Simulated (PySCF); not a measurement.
Al(AsH2)(H)(OMe) (CH6AlAsO), SMILES C[O][AlH][AsH2]. Atoms are numbered in the order given.

```xyz
10

Al    -0.9178    -0.3366     0.0509
As     0.7803     1.3081     0.4673
H      1.7675     0.2329     0.8888
H      0.2696     1.5303     1.8830
H     -2.4352    -0.1880     0.4889
O     -0.4442    -1.7053    -0.8378
C     -1.0423    -2.8588    -1.3540
H     -0.9183    -2.8996    -2.4507
H     -0.5675    -3.7620    -0.9313
H     -2.1260    -2.9106    -1.1333
```

Geometry optimised at ωB97X-D3(BJ)/def2-SVP. The structure was generated by enumeration; whether it is a known compound was not checked. Other conformers were not sampled.

Level of theory: PBE/def2-TZVP run with PySCF.

Atomic charges (e):

```tsv
atom	Mulliken	IAO	Löwdin
Al1	0.35	0.79	-0.10
As2	-0.25	-0.17	0.16
H3	0.08	0.01	0.02
H4	0.07	0.00	0.02
H5	-0.09	-0.21	-0.11
O6	-0.28	-0.62	0.08
C7	-0.21	-0.20	-0.38
H8	0.12	0.14	0.11
H9	0.12	0.14	0.11
H10	0.11	0.12	0.10
```
